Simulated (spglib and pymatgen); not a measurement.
Space group Fm-3m (No. 225); a = 11.903 Å, b = 11.903 Å, c = 11.903 Å, α = 90.00°, β = 90.00°, γ = 90.00°

```
atom  site  symmetry       x       y       z
----  ----  --------  ------  ------  ------
Tm     24e      4m.m  0.0000  0.0000  0.2956
Mn      4a      m-3m  0.0000  0.0000  0.0000
Mn     24d      m.mm  0.0000  0.2500  0.2500
Mn     32f       .3m  0.1213  0.1213  0.1213
Mn     32f       .3m  0.3232  0.3232  0.3232
```

Question: Do the factor-group analysis of the Γ-point phonons.

Answer: Point group m-3m, 29 atoms in the primitive cell, 87 modes. Γ = 3A1g + 3Eg + 3T1g + 5T2g + 3A2u + 3Eu + 10T1u + 5T2u. Acoustic: T1u. IR active: 9T1u. Raman active: 3A1g + 3Eg + 5T2g. Silent: 3T1g + 3A2u + 3Eu + 5T2u. (Labels as in phonopy's character tables, standard setting.)

The structure is the DFT-relaxed one (GGA, GGA+U or r2SCAN) of Materials Project entry mp-1192498. (spglib and pymatgen; tolerance 0.01 Å.)
